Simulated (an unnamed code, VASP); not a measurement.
# Cross-check of HfTe between VASP and the unnamed code, part 2 of 2

Aim: how closely do two programs agree when they are given the same cell, functional and k mesh? The cell is generated by rule, not measured, and may not be a known phase. The cell is taken from a series of runs on this material, whose earlier steps may have relaxed, scaled, displaced or heated it; both programs get it as it stands.

VASP 6.6.1 and the unnamed code.

So far: The starting structure; the unnamed code: zone-centre phonons, LDA.

### 3. VASP: zone-centre phonons, LDA

Level of this step: LDA; plane waves and PAW (Hf_pv, Te); invented cell (VASP).

The same cell, functional (in two slightly different forms), mesh and smearing now go to VASP, with its own data sets.

Lines of VASP's logs that name or quote its potential files are left out.

INCAR reads:

```
SYSTEM = HfTe
PREC = Accurate
ENCUT = 500
EDIFF = 1E-08
NELM = 120
ISMEAR = 1
SIGMA = 0.2
LREAL = .FALSE.
ALGO = Normal
GGA = CA
NBANDS = 14
LASPH = .TRUE.
LORBIT = 11
LWAVE = .FALSE.
LCHARG = .FALSE.
ISIF = 2
IBRION = 8
GGA_COMPAT = .FALSE.
KPAR = 2
```

POSCAR reads:

```
HfTe
1.0
    0.0000000000      2.8507483223      2.8507483223
    2.8507483223      0.0000000000      2.8507483223
    2.8507483223      2.8507483223      0.0000000000
Hf Te
1 1
Direct
    0.0000000000      0.0000000000      0.0000000000
    0.5000000000      0.5000000000      0.5000000000
```

KPOINTS reads:

```
Automatic mesh
0
Gamma
12 12 12
0 0 0
```

PAW data sets: Hf_pv and Te (LDA family, release 64).

Launch:

```
$ mpirun -np 2 vasp_std
```

Numbers of over 12 decimals in the logs are rounded to 6 here.

What it wrote:

```text
[banner, memory and clock lines left out]
running    2 mpi-ranks, on    1 nodes
 distrk:  each k-point on    1 cores,    2 groups
 distr:  one band on    1 cores,    1 groups

 POSCAR found type information on POSCAR HfTe
 POSCAR found :  2 types and       2 ions
 LDA part: xc-table for (Slater(with rela. corr.)+CA(PZ))
 , standard interpolation
 POSCAR, INCAR and KPOINTS ok, starting setup
 FFT: planning ... GRIDC
 FFT: planning ... GRID_SOFT
 FFT: planning ... GRID
 WAVECAR not read
 entering main loop
       N       E                     dE             d eps       ncg     rms          rms(c)
DAV:   1     0.463347075387E+02    0.46335E+02   -0.75569E+03  2016   0.978E+02
DAV:   2    -0.131245369528E+02   -0.59459E+02   -0.55650E+02  2668   0.203E+02
DAV:   3    -0.154923766552E+02   -0.23678E+01   -0.23424E+01  2496   0.311E+01
DAV:   4    -0.155210917400E+02   -0.28715E-01   -0.28703E-01  2544   0.424E+00
DAV:   5    -0.155216335351E+02   -0.54180E-03   -0.54147E-03  2600   0.525E-01    0.341E+01
DAV:   6    -0.150927854518E+02    0.42885E+00   -0.75388E-01  2214   0.503E+00    0.225E+01
DAV:   7    -0.150659549633E+02    0.26830E-01   -0.31352E-01  2514   0.335E+00    0.215E+00
DAV:   8    -0.150489464168E+02    0.17009E-01   -0.67466E-02  2172   0.163E+00    0.366E-01
DAV:   9    -0.150490095691E+02   -0.63152E-04   -0.29754E-03  2520   0.406E-01    0.145E-01
DAV:  10    -0.150490145615E+02   -0.49924E-05   -0.11747E-04  2660   0.641E-02    0.621E-02
DAV:  11    -0.150490131774E+02    0.13841E-05   -0.36333E-05  2496   0.371E-02    0.272E-02
DAV:  12    -0.150490111730E+02    0.20044E-05   -0.57765E-06  2370   0.161E-02    0.335E-03
DAV:  13    -0.150490111786E+02   -0.56248E-08   -0.45612E-07  2570   0.489E-03    0.128E-03
DAV:  14    -0.150490111731E+02    0.54833E-08   -0.19362E-08  2488   0.970E-04
   1 F= -.15049011E+02 E0= -.15050604E+02  d E =0.477794E-02
 Linear response reoptimize wavefunctions to high precision
DAV:   1    -0.150490111728E+02    0.33901E-09   -0.26774E-09  2546   0.341E-04
DAV:   2    -0.150490111728E+02   -0.22965E-10   -0.57642E-11  1362   0.614E-05
 Linear response DOF=           2
 Linear response progress:
  Degree of freedom:   1/  2
       N       E                     dE             d eps       ncg     rms          rms(c)
RMM:   1    -0.207313045913E+00   -0.20731E+00    0.53640E+00  5046   0.129E+01
RMM:   2    -0.216584942953E+00   -0.92719E-02   -0.38323E-02  7005   0.126E+00    0.400E-01
RMM:   3    -0.216611547286E+00   -0.26604E-04   -0.23598E-03  9085   0.197E-01    0.178E-01
RMM:   4    -0.216439033282E+00    0.17251E-03   -0.17697E-04  9898   0.565E-02    0.108E-01
RMM:   5    -0.216281170212E+00    0.15786E-03   -0.22633E-05  9619   0.253E-02    0.165E-02
RMM:   6    -0.216252211734E+00    0.28958E-04   -0.27372E-06 10331   0.741E-03    0.331E-03
RMM:   7    -0.216249135009E+00    0.30767E-05    0.88473E-06  9775   0.301E-03    0.170E-03
RMM:   8    -0.216246626769E+00    0.25082E-05    0.11388E-05 10305   0.120E-03    0.503E-04
RMM:   9    -0.216245714141E+00    0.91263E-06    0.63566E-06 10782   0.553E-04    0.129E-04
RMM:  10    -0.216245594521E+00    0.11962E-06    0.34742E-06 10531   0.288E-04    0.746E-05
RMM:  11    -0.216245439118E+00    0.15540E-06    0.19327E-06 10453   0.173E-04    0.562E-05
RMM:  12    -0.216245063499E+00    0.37562E-06    0.10555E-06 10223   0.127E-04    0.511E-05
RMM:  13    -0.216245166061E+00   -0.10256E-06    0.54982E-07 10063   0.815E-05    0.127E-05
RMM:  14    -0.216245136369E+00    0.29692E-07    0.32918E-07 10064   0.532E-05    0.112E-05
RMM:  15    -0.216245114232E+00    0.22137E-07    0.19653E-07  9765   0.404E-05    0.815E-06
RMM:  16    -0.216245088462E+00    0.25770E-07    0.12094E-07 10000   0.337E-05    0.317E-06
RMM:  17    -0.216245080068E+00    0.83940E-08    0.64807E-08  7844   0.282E-05    0.205E-06
 first order change of Fermi-energy   0.70217E-04
 force on displaced ion       1 direction 1 :  -5.565   0.000   0.000
 Linear response progress:
  Degree of freedom:   2/  2
       N       E                     dE             d eps       ncg     rms          rms(c)
RMM:   1    -0.456642403033E-01   -0.45664E-01    0.67313E-02 10556   0.117E+00
RMM:   2    -0.465322191687E-01   -0.86798E-03   -0.17846E-03  7753   0.230E-01    0.326E-01
RMM:   3    -0.466247643611E-01   -0.92545E-04   -0.28504E-04  7342   0.916E-02    0.172E-01
RMM:   4    -0.468793229986E-01   -0.25456E-03   -0.11615E-04  7782   0.529E-02    0.171E-02
RMM:   5    -0.468818336808E-01   -0.25107E-05   -0.72008E-06  7698   0.171E-02    0.546E-03
RMM:   6    -0.468852723988E-01   -0.34387E-05   -0.74281E-07  8357   0.510E-03    0.144E-03
RMM:   7    -0.468811342027E-01    0.41382E-05   -0.48394E-08  7833   0.129E-03    0.568E-04
RMM:   8    -0.468819973702E-01   -0.86317E-06   -0.45258E-09  8378   0.363E-04    0.326E-04
RMM:   9    -0.468820810100E-01   -0.83640E-07   -0.36086E-09  8418   0.121E-04    0.668E-05
RMM:  10    -0.468820548486E-01    0.26161E-07   -0.80139E-09  8330   0.458E-05    0.195E-05
RMM:  11    -0.468820305882E-01    0.24260E-07   -0.68540E-09  8499   0.187E-05    0.607E-06
RMM:  12    -0.468820381319E-01   -0.75437E-08   -0.24690E-08  8057   0.116E-05    0.204E-06
 first order change of Fermi-energy   0.54132E-03
 force on displaced ion       2 direction 1 :  -5.569   0.000   0.000
 Linear response finished
```

Hardware: 2 MPI ranks of Intel Xeon Platinum 8488C (Sapphire Rapids), shared host.

OUTCAR, selected parts (step 3):

```text
ion  position               nearest neighbor table
   1  0.000  0.000  0.000-   2 2.85   2 2.85   2 2.85   2 2.85   2 2.85   2 2.85
   2  0.500  0.500  0.500-   1 2.85   1 2.85   1 2.85   1 2.85   1 2.85   1 2.85

  LATTYP: Found a face centered cubic cell.
 ALAT       =     5.7014966446

 Subroutine GETGRP returns: Found 48 space group operations
 (whereof 48 operations were pure point group operations)

The static configuration has the point symmetry O_h .

 Found     72 irreducible k-points:

   k-points           NKPTS =     72   k-points in BZ     NKDIM =     72   number of bands    NBANDS=     14

   dimension x,y,z NGX =    30 NGY =   30 NGZ =   30
   dimension x,y,z NGXF=    60 NGYF=   60 NGZF=   60

   ENCUT  =  500.0 eV  36.75 Ry    6.06 a.u.   7.35  7.35  7.35*2*pi/ulx,y,z

   NELECT =      16.0000    total number of electrons

 k-points in reciprocal lattice and weights: Automatic mesh
   0.00000000  0.00000000  0.00000000       0.001
   0.08333333  0.00000000  0.00000000       0.005
   0.16666667  0.00000000  0.00000000       0.005
   0.25000000  0.00000000  0.00000000       0.005
   0.33333333  0.00000000  0.00000000       0.005
   0.41666667  0.00000000  0.00000000       0.005
   0.50000000  0.00000000  0.00000000       0.002
   0.08333333  0.08333333  0.00000000       0.003
   0.16666667  0.08333333  0.00000000       0.014
[...]
-0.33333333  0.50000000  0.16666667       0.007
  -0.25000000  0.50000000  0.25000000       0.003

 average (electrostatic) potential at core
       1 -35.1895       2 -87.8329

  Total        0.0106105      0.0106105      0.0106105     -0.0000000     -0.0000000      0.0000000
  in kB        0.3668934      0.3668934      0.3668934     -0.0000000     -0.0000000      0.0000000
  external PRESSURE =       0.3668934 kB  Pullay stress =       0.0000000 kB

  energy-cutoff  :      500.00
  volume of cell :       46.33
      direct lattice vectors                 reciprocal lattice vectors
     0.000000000  2.850748322  2.850748322    -0.175392544  0.175392544  0.175392544
     2.850748322  0.000000000  2.850748322     0.175392544 -0.175392544  0.175392544
     2.850748322  2.850748322  0.000000000     0.175392544  0.175392544 -0.175392544

 POSITION                                       TOTAL-FORCE (eV/Angst)
 -----------------------------------------------------------------------------------
      0.00000      0.00000      0.00000        -0.000000      0.000000     -0.000000
      2.85075      2.85075      2.85075         0.000000     -0.000000      0.000000
 -----------------------------------------------------------------------------------
    total drift:                               -0.000000      0.000000      0.000000

 Eigenvectors and eigenvalues of the dynamical matrix
 ----------------------------------------------------

   1 f  =    4.276290 THz    26.868722 2PiTHz  142.641675 cm-1    17.685306 meV
             X         Y         Z           dx          dy          dz
      0.000000  0.000000  0.000000    -0.645545    0.000000    0.000000
      2.850748  2.850748  2.850748     0.763722    0.000000    0.000000

   2 f  =    4.276290 THz    26.868722 2PiTHz  142.641675 cm-1    17.685306 meV
             X         Y         Z           dx          dy          dz
      0.000000  0.000000  0.000000     0.000000    0.645545    0.000000
      2.850748  2.850748  2.850748     0.000000   -0.763722    0.000000

   3 f  =    4.276290 THz    26.868722 2PiTHz  142.641675 cm-1    17.685306 meV
             X         Y         Z           dx          dy          dz
      0.000000  0.000000  0.000000     0.000000    0.000000   -0.645545
      2.850748  2.850748  2.850748     0.000000    0.000000    0.763722

   4 f/i=    0.000618 THz     0.003880 2PiTHz    0.020600 cm-1     0.002554 meV
             X         Y         Z           dx          dy          dz
      0.000000  0.000000  0.000000     0.000000   -0.763722    0.000000
      2.850748  2.850748  2.850748     0.000000   -0.645545    0.000000

   5 f/i=    0.000618 THz     0.003880 2PiTHz    0.020600 cm-1     0.002554 meV
             X         Y         Z           dx          dy          dz
      0.000000  0.000000  0.000000     0.000000    0.000000    0.763722
      2.850748  2.850748  2.850748     0.000000    0.000000    0.645545

   6 f/i=    0.000618 THz     0.003880 2PiTHz    0.020600 cm-1     0.002554 meV
             X         Y         Z           dx          dy          dz
      0.000000  0.000000  0.000000    -0.763722    0.000000    0.000000
      2.850748  2.850748  2.850748    -0.645545    0.000000    0.000000

 ELASTIC MODULI CONTR FROM IONIC RELAXATION (kBar)
 Direction    XX          YY          ZZ          XY          YZ          ZX
 --------------------------------------------------------------------------------
 XX           0.0000      0.0000      0.0000      0.0000      0.0000      0.0000
 YY           0.0000      0.0000      0.0000      0.0000      0.0000      0.0000
 ZZ           0.0000      0.0000      0.0000      0.0000      0.0000      0.0000
 XY           0.0000      0.0000      0.0000      0.0000      0.0000      0.0000
 YZ           0.0000      0.0000      0.0000      0.0000      0.0000      0.0000
 ZX           0.0000      0.0000      0.0000      0.0000      0.0000      0.0000
 --------------------------------------------------------------------------------
```

Harder data sets than Hf_pv exist (the GW ones), and pressures, volumes and forces can shift noticeably with them.

### 4. Side by side

Known differences besides the potentials themselves: the two LDA forms differ slightly; VASP's run holds the zone centre alone; the data sets hold 42 valence electrons in the unnamed code (on its default PAW (the set named soft_2) files) and 16 in VASP; the cutoff is 420 eV in the unnamed code and 500 eV in VASP; VASP's log shows a relativistic correction to its local exchange, the unnamed code's none. Total energies have different zeros and are not compared.

Compared:

```
                  quantity  unnamed  VASP  difference
optical mode 1 to 3 (cm⁻¹)   141.9  142.6     -0.52 %
```

Modes are paired by rising frequency, not by their patterns, so a pair may set unlike modes beside each other; they are those without the splitting of longitudinal modes.

### 5. What came out

- r.m.s. difference of the optical zone-centre modes, each program's sorted by frequency (zone-centre phonons, LDA): 0.74 cm⁻¹
- difference in optical mode 1 to 3 (zone-centre phonons, LDA): -0.5 %

**Reading.** The r.m.s. difference of the optical zone-centre modes, each program's sorted by frequency is 0.74 cm⁻¹ (zone-centre phonons, LDA). The data sets hold unlike numbers of valence electrons (42 in the unnamed code and 16 in VASP), so part of the differences may come from the potentials. Among the rows given in per cent, the largest difference of the zone-centre phonons, LDA pair is in optical mode 1 to 3, -0.5 %. Such differences can come from data sets, numerical settings and the points named under the comparisons, not from the functional's error against experiment.

[Lines on the potential files, build, host, timing and source positions are cut from VASP's logs without a mark.]

[Logs are printed without paths, hosts, clocks, repeated set-up lines and the standing remarks that a program may print on its own settings, such as how far it seeks lower states.]

[Hosts, paths, dates, database ids (printed as entryN), source tags and the programs' standing remarks are cut or masked in the printed files.]

[VASP runs that did not converge can be left out without a line of their own.]
